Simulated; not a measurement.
**Hyperfine shifts in LiV2PO7 from spin-polarised DFT**

How far does V shift the 7Li, 31P and 17O resonances of LiV2PO7 at 298 K?

Program: an electronic-structure code. Level of theory: DFT, PBEsol+U, plane-wave PAW, default files (PAW set soft_2), collinear spin, scalar-relativistic. Results are calculated unless marked as measured.

### 1. Starting point

The structure is monoclinic, space group P2_1 (No. 4). Conventional cell: a = 5.122 Å, b = 9.670 Å, c = 5.357 Å, α = 90.00°, β = 102.76°, γ = 90.00°. Nearest to V lie 5 O at 1.73 to 2.17 Å. V has 5 O at 1.77 to 2.15 Å nearest. Nearest to P lie 4 O at 1.50 to 1.60 Å. Nearest to O lie 1 P at 1.60 Å and 2 V at 2.15 to 2.17 Å. Nearest to O lie 2 V at 1.78 to 1.86 Å and 1 Li at 2.08 Å. Nearest to O lie 2 V at 1.73 to 1.92 Å and 1 Li at 2.41 Å. Farther neighbours and most contacts between anions are not listed.

The cell is a computed entry of the Materials Project; it need not be the form that is stable at ambient conditions. The atoms were relaxed beforehand at this level of theory at fixed cell, with all moments parallel.

### 2. Saturated spin state

With all V moments parallel, the spin density at each nucleus is that of the fully magnetised paramagnet. A Hubbard U holds the open shell closer to the ion than the plain functional does, which changes how much spin reaches the ligands.

The input, input.yaml:

```yaml
crystal:
  lattice:
    - [5.1217858496, 0.0, 0.0]
    - [0.0, 9.670202, 0.0]
    - [-1.183431038, 0.0, 5.2251324182]
  atoms:
    - { symbol: V, position: [0.8622421538, 0.6722831267, 0.8627892609], spin: 1.0 }
    - { symbol: V, position: [0.3515544143, 0.8623310381, 0.9622693187], spin: 1.0 }
    - { symbol: V, position: [0.1377578462, 0.1722831267, 0.1372107391], spin: 1.0 }
    - { symbol: V, position: [0.6484455857, 0.3623310381, 0.0377306813], spin: 1.0 }
    - { symbol: P, position: [0.6134117583, 0.1027524436, 0.6218163505] }
    - { symbol: P, position: [0.3865882417, 0.6027524436, 0.3781836495] }
    - { symbol: O, position: [0.7969970603, 0.2054226887, 0.820907141] }
    - { symbol: O, position: [0.3249450277, 0.2845973143, 0.9565619739] }
    - { symbol: O, position: [0.8360164398, 0.4942143644, 0.8735543417] }
    - { symbol: O, position: [0.4612156696, 0.0082349354, 0.7759111101] }
    - { symbol: O, position: [0.088872694, 0.7890613271, 0.7297310838] }
    - { symbol: O, position: [0.7767964652, 0.0236373293, 0.4697765561] }
    - { symbol: O, position: [0.599402218, 0.6987521522, 0.5474055883] }
    - { symbol: O, position: [0.2232035348, 0.5236373293, 0.5302234439] }
    - { symbol: O, position: [0.911127306, 0.2890613271, 0.2702689162] }
    - { symbol: O, position: [0.400597782, 0.1987521522, 0.4525944117] }
    - { symbol: O, position: [0.1639835602, 0.9942143644, 0.1264456583] }
    - { symbol: O, position: [0.5387843304, 0.5082349354, 0.2240888899] }
    - { symbol: O, position: [0.2030029397, 0.7054226887, 0.179092859] }
    - { symbol: O, position: [0.6750549723, 0.7845973143, 0.0434380261] }
    - { symbol: Li, position: [0.0777652648, 0.3587122803, 0.6219232279] }
    - { symbol: Li, position: [0.9222347352, 0.8587122803, 0.3780767721] }
magnetization:
  spin_polarized: true
kpoints:
  mp_grid: { grid: [5, 3, 5] }
scf:
  lower_state_search: "off"
  occupations: { method: fermi_dirac, width: 0.02 }
hamiltonian:
  xc: pbesol
  hubbard: [{ species: V, l: d, u_eff: 3.25 }]
output:
  efg:
    contact_densities: true
    quadrupole_moments_barn: { V: -0.052, O: -0.02558, Li: -0.0401 }
  forces: false
  write_density: true
  write_potential: true
  elf: true
  volumetric_format: npy
```

Started as:

```console
$ dft run input.yaml --threads 8 --pin off --max-ram 16384MiB --backend cpu --events-out ev --progress --plain --runs-dir out
```

Numbers of over 12 decimals in the logs are rounded to 6 here.

The log of the run:

```text
[a pick of lines, long numbers rounded; other set-up, energy and force rows are left out]
Functional definition: PBEsol
Crystal: 22 atoms, lattice volume = 258.794 Å³
Basis set: ecut = 420 eV, 5063 PW (Γ)
Symmetry: 2 space group operations
Magnetic group: BNS 4.7 (UNI 14), of the structure as read, at distance tolerance 6.4e-5 Å
k-points: 26 of 75 (time reversal used)
Functional: x = pbesol(κ = 0.804, μ = 0.123457), c = pbesol(β = 0.046)
SCF iter   1: F=—  HF=-21288.083278 eV  |F-HF|=—  |Δ(HF+E_count)|=         —  Δρ=6.64e-2 (↑6.64e-2 ↓4.45e-2)  dr2=5.07e1  dr2_m=8.52e-1  M=4.000 μB ∫|m|=6.616 μB  β_m=1.00  ethr=3.10e-3  ⟨swp⟩=6.1  Hψ=19317  notcnv=0  defer=319
preconditioner: auto → Kerker (q_TF=auto, 2.497 Å⁻¹)  [metal: Δε(μ)=0.014 eV  Ē_g=10.684 eV  σ=0.020 eV  W_gap=0.17  n_scr=66 (ndim 8)  ℏωp=24.9 eV  f_vac=0.002  D(μ)=10.35/eV (n_scr^D=84)]
SCF iter   2: F=—  HF=-21283.634886 eV  |F-HF|=—  |Δ(HF+E_count)|=    4.45e0  Δρ=3.19e-2 (↑3.19e-2 ↓2.85e-2)  dr2=1.20e1  dr2_m=1.33e-1  M=4.000 μB ∫|m|=6.130 μB  β_m=0.30  ethr=3.10e-3  ⟨swp⟩=3.0  Hψ=10358  notcnv=0  defer=809
SCF iter   3: F=—  HF=-21282.334385 eV  |F-HF|=—  |Δ(HF+E_count)|=    1.30e0  Δρ=2.18e-2 (↑2.18e-2 ↓1.81e-2)  dr2=5.84e0  dr2_m=1.20e-1  M=4.000 μB ∫|m|=6.360 μB  β_m=0.30  ethr=3.10e-3  ⟨swp⟩=2.6  Hψ=7818  notcnv=0  defer=815
SCF iter   4: F=—  HF=-21281.601583 eV  |F-HF|=—  |Δ(HF+E_count)|=   7.33e-1  Δρ=1.45e-2 (↑1.45e-2 ↓1.13e-2)  dr2=1.08e0  dr2_m=1.31e-1  M=4.000 μB ∫|m|=6.167 μB  β_m=0.30  ethr=3.10e-3  ⟨swp⟩=2.6  Hψ=8422  notcnv=0  defer=835
SCF iter   5: F=—  HF=-21281.860228 eV  |F-HF|=—  |Δ(HF+E_count)|=   2.59e-1  Δρ=1.23e-2 (↑1.23e-2 ↓6.72e-3)  dr2=3.87e-1  dr2_m=1.30e-1  M=4.000 μB ∫|m|=5.979 μB  β_m=0.30  ethr=7.08e-4  ⟨swp⟩=4.0  Hψ=6763  notcnv=0  defer=849
SCF iter   6: F=—  HF=-21282.156474 eV  |F-HF|=—  |Δ(HF+E_count)|=   2.96e-1  Δρ=9.28e-3 (↑9.28e-3 ↓5.29e-3)  dr2=1.58e-1  dr2_m=9.66e-2  M=4.000 μB ∫|m|=5.861 μB  β_m=0.30  ethr=2.54e-4  ⟨swp⟩=3.9  Hψ=8564  notcnv=0  defer=842
SCF iter   7: F=—  HF=-21282.375852 eV  |F-HF|=—  |Δ(HF+E_count)|=   2.19e-1  Δρ=6.56e-3 (↑6.56e-3 ↓4.64e-3)  dr2=5.43e-2  dr2_m=6.28e-2  M=4.000 μB ∫|m|=5.792 μB  β_m=0.30  ethr=1.04e-4  ⟨swp⟩=3.0  Hψ=6676  notcnv=0  defer=889
SCF iter   8: F=—  HF=-21282.525804 eV  |F-HF|=—  |Δ(HF+E_count)|=   1.50e-1  Δρ=5.13e-3 (↑3.33e-3 ↓5.13e-3)  dr2=2.90e-2  dr2_m=3.74e-2  M=4.000 μB ∫|m|=5.736 μB  β_m=0.30  ethr=3.57e-5  ⟨swp⟩=3.4  Hψ=8531  notcnv=0  defer=961
SCF iter   9: F=—  HF=-21282.604438 eV  |F-HF|=—  |Δ(HF+E_count)|=   7.86e-2  Δρ=3.69e-3 (↑3.69e-3 ↓3.38e-3)  dr2=5.60e-3  dr2_m=2.85e-2  M=4.000 μB ∫|m|=5.627 μB  β_m=0.30  ethr=1.91e-5  ⟨swp⟩=2.8  Hψ=6655  notcnv=0  defer=961
SCF iter  10: F=—  HF=-21282.655982 eV  |F-HF|=—  |Δ(HF+E_count)|=   5.15e-2  Δρ=2.96e-3 (↑2.96e-3 ↓2.84e-3)  dr2=1.69e-3  dr2_m=1.96e-2  M=4.000 μB ∫|m|=5.557 μB  β_m=0.30  ethr=3.69e-6  ⟨swp⟩=2.9  Hψ=8281  notcnv=0  defer=961
[...]
SCF iter  18: F=—  HF=-21282.743667 eV  |F-HF|=—  |Δ(HF+E_count)|=   4.81e-5  Δρ=3.26e-4 (↑3.26e-4 ↓1.41e-4)  dr2=2.45e-4  dr2_m=5.86e-5  M=4.000 μB ∫|m|=5.103 μB  β_m=0.87  ethr=1.89e-7  ⟨swp⟩=2.1  Hψ=8557  notcnv=0  defer=967
SCF iter  19: F=—  HF=-21282.744396 eV  |F-HF|=—  |Δ(HF+E_count)|=   7.29e-4  Δρ=2.42e-4 (↑2.42e-4 ↓9.36e-5)  dr2=7.35e-5  dr2_m=4.34e-5  M=4.000 μB ∫|m|=5.097 μB  β_m=0.94  ethr=1.61e-7  ⟨swp⟩=2.2  Hψ=8375  notcnv=0  defer=967
SCF iter  20: F=—  HF=-21282.745108 eV  |F-HF|=—  |Δ(HF+E_count)|=   7.11e-4  Δρ=1.88e-4 (↑1.88e-4 ↓1.12e-4)  dr2=1.18e-4  dr2_m=1.86e-5  M=4.000 μB ∫|m|=5.102 μB  β_m=0.71  ethr=4.83e-8  ⟨swp⟩=2.2  Hψ=9211  notcnv=0  defer=976
SCF iter  21: F=—  HF=-21282.745417 eV  |F-HF|=—  |Δ(HF+E_count)|=   3.09e-4  Δρ=8.80e-5 (↑8.80e-5 ↓3.70e-5)  dr2=2.13e-5  dr2_m=4.08e-6  M=4.000 μB ∫|m|=5.107 μB  β_m=0.96  ethr=4.83e-8  ⟨swp⟩=2.5  Hψ=8550  notcnv=0  defer=977
SCF iter  22: F=—  HF=-21282.745471 eV  |F-HF|=—  |Δ(HF+E_count)|=   5.36e-5  Δρ=7.34e-5 (↑7.34e-5 ↓4.33e-5)  dr2=3.45e-5  dr2_m=1.55e-6  M=4.000 μB ∫|m|=5.108 μB  β_m=0.92  ethr=1.40e-8  ⟨swp⟩=2.9  Hψ=8746  notcnv=0  defer=978
SCF iter  23: F=—  HF=-21282.745473 eV  |F-HF|=—  |Δ(HF+E_count)|=   2.85e-6  Δρ=3.48e-5 (↑3.48e-5 ↓1.87e-5)  dr2=5.54e-6  dr2_m=5.58e-7  M=4.000 μB ∫|m|=5.109 μB  β_m=0.96  ethr=1.40e-8  ⟨swp⟩=2.0  Hψ=8106  notcnv=0  defer=978
SCF iter  24: F=—  HF=-21282.745478 eV  |F-HF|=—  |Δ(HF+E_count)|=   4.29e-6  Δρ=2.62e-5 (↑2.62e-5 ↓1.74e-5)  dr2=3.25e-6  dr2_m=2.28e-7  M=4.000 μB ∫|m|=5.109 μB  β_m=0.98  ethr=3.65e-9  ⟨swp⟩=2.2  Hψ=8324  notcnv=0  defer=978
SCF iter  25: F=—  HF=-21282.745479 eV  |F-HF|=—  |Δ(HF+E_count)|=   1.21e-6  Δρ=1.75e-5 (↑1.75e-5 ↓1.07e-5)  dr2=1.51e-6  dr2_m=7.93e-8  M=4.000 μB ∫|m|=5.108 μB  β_m=0.99  ethr=2.14e-9  ⟨swp⟩=2.1  Hψ=7638  notcnv=0  defer=978
SCF iter  26: F=—  HF=-21282.745479 eV  |F-HF|=—  |Δ(HF+E_count)|=   5.17e-7  Δρ=1.16e-5 (↑1.16e-5 ↓5.81e-6)  dr2=6.60e-7  dr2_m=3.59e-8  M=4.000 μB ∫|m|=5.108 μB  β_m=0.93  ethr=9.93e-10  ⟨swp⟩=2.2  Hψ=8098  notcnv=0  defer=978
SCF iter  27: F=-21282.745480 eV  HF=-21282.745480 eV  |F-HF|=2.13e-8  |Δ(HF+E_count)|=   6.72e-8  Δρ=4.92e-6 (↑4.92e-6 ↓1.76e-6)  dr2=7.28e-8  dr2_m=1.25e-8  M=4.000 μB ∫|m|=5.108 μB  ethr=6.58e-11  ⟨swp⟩=15.4  Hψ=28992  notcnv=0
[...]
atom   4  V  V_zz =    -3.188309   η = 0.5052   by run symmetry: allowed   C_q = +4.0088 MHz
            electrostatic potential = -2685.060569 V   contact ρ = 65846.856153 e/Å³   contact ρ_s (e/Å³): all electrons -0.766906, valence +1.097943
  atom   5  P  V_zz =    -3.446903   η = 0.4012   by run symmetry: allowed
            electrostatic potential = -1489.390058 V   contact ρ = 15949.594061 e/Å³   contact ρ_s (e/Å³): all electrons +0.015367, valence +0.015943
  atom   6  P  V_zz =    -3.446903   η = 0.4012   by run symmetry: allowed
            electrostatic potential = -1489.390058 V   contact ρ = 15949.594061 e/Å³   contact ρ_s (e/Å³): all electrons +0.015367, valence +0.015943
  atom   7  O  V_zz =    +9.512222   η = 0.6034   by run symmetry: allowed   C_q = -5.8835 MHz
            electrostatic potential = -619.842676 V   contact ρ = 2142.290705 e/Å³   contact ρ_s (e/Å³): all electrons -0.064978, valence -0.069848
  atom   8  O  V_zz =    +3.949277   η = 0.0690   by run symmetry: allowed   C_q = -2.4427 MHz
            electrostatic potential = -620.043214 V   contact ρ = 2144.243560 e/Å³   contact ρ_s (e/Å³): all electrons -0.140943, valence -0.264676
  atom   9  O  V_zz =    +3.235545   η = 0.8044   by run symmetry: allowed   C_q = -2.0013 MHz
            electrostatic potential = -619.960717 V   contact ρ = 2144.798408 e/Å³   contact ρ_s (e/Å³): all electrons -0.124230, valence -0.283952
  atom  10  O  V_zz =   +10.667152   η = 0.2326   by run symmetry: allowed   C_q = -6.5979 MHz
            electrostatic potential = -620.345813 V   contact ρ = 2141.760971 e/Å³   contact ρ_s (e/Å³): all electrons -0.088178, valence -0.078950
  atom  11  O  V_zz =    +3.209751   η = 0.6209   by run symmetry: allowed   C_q = -1.9853 MHz
            electrostatic potential = -620.108225 V   contact ρ = 2144.746604 e/Å³   contact ρ_s (e/Å³): all electrons -0.096127, valence -0.215953
  atom  12  O  V_zz =    +8.146285   η = 0.1589   by run symmetry: allowed   C_q = -5.0387 MHz
            electrostatic potential = -621.325434 V   contact ρ = 2143.103043 e/Å³   contact ρ_s (e/Å³): all electrons +0.016642, valence +0.013116
  atom  13  O  V_zz =    +9.992393   η = 0.4335   by run symmetry: allowed   C_q = -6.1805 MHz
            electrostatic potential = -620.366548 V   contact ρ = 2142.486906 e/Å³   contact ρ_s (e/Å³): all electrons -0.071742, valence -0.059990
  atom  14  O  V_zz =    +8.146285   η = 0.1589   by run symmetry: allowed   C_q = -5.0387 MHz
            electrostatic potential = -621.325434 V   contact ρ = 2143.103043 e/Å³   contact ρ_s (e/Å³): all electrons +0.016642, valence +0.013116
  atom  15  O  V_zz =    +3.209751   η = 0.6209   by run symmetry: allowed   C_q = -1.9853 MHz
            electrostatic potential = -620.108225 V   contact ρ = 2144.746604 e/Å³   contact ρ_s (e/Å³): all electrons -0.096127, valence -0.215953
  atom  16  O  V_zz =    +9.992393   η = 0.4335   by run symmetry: allowed   C_q = -6.1805 MHz
            electrostatic potential = -620.366548 V   contact ρ = 2142.486906 e/Å³   contact ρ_s (e/Å³): all electrons -0.071742, valence -0.059990
  atom  17  O  V_zz =    +3.235545   η = 0.8044   by run symmetry: allowed   C_q = -2.0013 MHz
            electrostatic potential = -619.960717 V   contact ρ = 2144.798408 e/Å³   contact ρ_s (e/Å³): all electrons -0.124230, valence -0.283952
  atom  18  O  V_zz =   +10.667152   η = 0.2326   by run symmetry: allowed   C_q = -6.5979 MHz
            electrostatic potential = -620.345813 V   contact ρ = 2141.760971 e/Å³   contact ρ_s (e/Å³): all electrons -0.088178, valence -0.078950
  atom  19  O  V_zz =    +9.512222   η = 0.6034   by run symmetry: allowed   C_q = -5.8835 MHz
            electrostatic potential = -619.842676 V   contact ρ = 2142.290705 e/Å³   contact ρ_s (e/Å³): all electrons -0.064978, valence -0.069848
  atom  20  O  V_zz =    +3.949277   η = 0.0690   by run symmetry: allowed   C_q = -2.4427 MHz
            electrostatic potential = -620.043214 V   contact ρ = 2144.243560 e/Å³   contact ρ_s (e/Å³): all electrons -0.140943, valence -0.264676
  atom  21  Li V_zz =    +0.160175   η = 0.5470   by run symmetry: allowed   C_q = -0.1553 MHz
            electrostatic potential = -168.822643 V   contact ρ = 92.912490 e/Å³   contact ρ_s (e/Å³): all electrons +0.007730, valence +0.007679
  atom  22  Li V_zz =    +0.160175   η = 0.5470   by run symmetry: allowed   C_q = -0.1553 MHz
            electrostatic potential = -168.822643 V   contact ρ = 92.912490 e/Å³   contact ρ_s (e/Å³): all electrons +0.007730, valence +0.007679
--- Band table (eV; the first three rows and the last of 52) ---
  k-point 0 ↑: bands = ["-59.8948", "-59.8934", "-59.8785", "-59.8773", "-37.1829", "-37.1829", "-34.1126", "-34.0984", "-34.0743", "-34.0546", "-33.7300", "-33.7280", "-33.7227", "-33.7226", "-33.6964", "-33.6926", "-33.6798", "-33.6792", "-15.1571", "-15.0729", "-12.9661", "-12.7836", "-12.6721", "-12.6632", "-12.3171", "-12.2530", "-12.1865", "-11.9685", "-11.8644", "-11.7078", "-11.6572", "-11.5815", "-3.1876", " [...]
  k-point 1 ↑: bands = ["-59.8948", "-59.8934", "-59.8785", "-59.8773", "-37.1829", "-37.1828", "-34.1126", "-34.0984", "-34.0743", "-34.0546", "-33.7300", "-33.7280", "-33.7227", "-33.7226", "-33.6964", "-33.6926", "-33.6798", "-33.6792", "-15.1286", "-15.0589", "-12.9764", "-12.8506", "-12.7057", "-12.6772", "-12.3229", "-12.2391", "-12.1415", "-11.9644", "-11.8664", "-11.7083", "-11.6575", "-11.5851", "-3.1306", " [...]
  k-point 2 ↑: bands = ["-59.8948", "-59.8934", "-59.8784", "-59.8773", "-37.1828", "-37.1827", "-34.1126", "-34.0984", "-34.0742", "-34.0546", "-33.7301", "-33.7280", "-33.7228", "-33.7226", "-33.6965", "-33.6927", "-33.6797", "-33.6792", "-15.0735", "-15.0422", "-13.0004", "-12.9716", "-12.7178", "-12.7013", "-12.3150", "-12.2394", "-12.0812", "-11.9758", "-11.8567", "-11.7094", "-11.6583", "-11.5908", "-3.0272", " [...]
  k-point 25 ↓: bands = ["-58.8268", "-58.8267", "-58.7890", "-58.7889", "-37.1810", "-37.1809", "-33.5768", "-33.5659", "-33.4899", "-33.4781", "-32.4884", "-32.4872", "-32.3900", "-32.3891", "-32.3603", "-32.3596", "-32.3519", "-32.3482", "-15.0696", "-15.0398", "-12.9299", "-12.8660", "-12.6807", "-12.6439", "-12.3453", "-12.2978", "-12.0653", "-12.0383", "-11.9465", "-11.9260", "-11.7233", "-11.7094", "-3.0167",  [...]
Occupation matrices written to <dir>
[key lines of the parts left out:]
SCF converged after 27 iterations
Magnetization: 4.0000 μB (78.0000 up, 74.0000 down)
Free energy (F): -21282.745480 eV
Fermi energy:    6.172713 eV
```

It took 54 s on 8 threads of Arm Neoverse V2, shared host; peak memory 2.1 GiB.

The cell holds 4.00 μB on 4 V, so S = 0.50. The contact field is B = (2μ₀/3) μB ρ_s, 7.769 T for 1 e/Å³, and A_iso = γB/(2πS) sums over all ions. The valence part leaves out the polarisation of the shells that the files keep in the core (H has none; for Li and Na most or all inner electrons count as valence):

```
site  atom  atoms in cell                                                          links to V  field (T)  valence part (T)  A_iso (MHz)
  Li    21              2  6 V through links of 105 to 113° (3), 115 to 118° (2) and 129° (1)     0.0601            0.0597         1.99
   P     5              2                   4 V through links of 125 to 134° (3) and 165° (1)      0.119             0.124         4.12
O(1)     7              2                                     bonded to 2 V at 2.15 to 2.17 Å     -0.505            -0.543         5.83
O(2)     8              2                                     bonded to 2 V at 1.78 to 1.86 Å      -1.10             -2.06         12.6
O(3)     9              2                                     bonded to 2 V at 1.73 to 1.92 Å     -0.965             -2.21         11.1
O(4)    10              2                                             bonded to 1 V at 1.88 Å     -0.685            -0.613         7.91
O(5)    11              2                                     bonded to 2 V at 1.77 to 1.87 Å     -0.747             -1.68         8.62
O(6)    12              2                                                 nearest V at 3.18 Å      0.129             0.102        -1.49
O(7)    13              2                                             bonded to 1 V at 1.93 Å     -0.557            -0.466         6.44
```

Spin density in the bc plane at fractional x = 0.352, with atoms of V and P and O within 0.2 Å of it.

Values in units of 1e-1 e/Å³, 8 rows by 16 columns, each cell a mean:
```
 0.0  0.0  0.0 -0.2 -0.7 -0.4  0.0  0.0  0.0  0.0  0.0  0.1  1.8  8.3  7.5  1.3
-0.1  0.0  0.0  0.0  0.0  0.0  0.0  0.0  0.0  0.0  0.0  0.0  0.1  1.9  1.7  0.0
 0.0  0.0  0.0  0.0  0.0  0.0  0.0  0.0  0.0  0.0  0.0  0.0  0.0  0.1  0.1  0.0
 0.0  0.0  0.1  0.2  0.0  0.0  0.0  0.0  0.0  0.0  0.0  0.0  0.0  0.0  0.0  0.0
 0.0  0.0 -0.1 -0.1  0.0  0.0  0.0  0.0  0.0  0.0  0.0  0.0  0.0  0.0  0.0  0.0
 0.0  0.0  0.1  0.1  0.0  0.0  0.0  0.0  0.0  0.0  0.0  0.0  0.0  0.1  0.1  0.0
 0.0  0.1  0.5  0.6  0.1  0.0  0.0  0.0  0.0  0.0  0.0  0.0  0.1  1.0  0.8  0.0
 0.0  0.0  0.1  0.0 -0.5 -0.3  0.0  0.0  0.0  0.0  0.0  0.1  0.8  5.8  5.1  0.7
```
Columns run along b (9.7 Å), rows up along c (5.4 Å). Atoms in or near the plane, at fractional coordinates: V at (0.86, 0.96), P at (0.60, 0.38), O at (0.28, 0.96).

(Part 1 of 2 ends here.)

[Logs are printed without paths, hosts, clocks, repeated set-up lines and the standing remarks that a program may print on its own settings, such as how far it seeks lower states.]

[Hosts, paths, dates, database ids (printed as entryN), source tags and the programs' standing remarks are cut or masked in the printed files.]
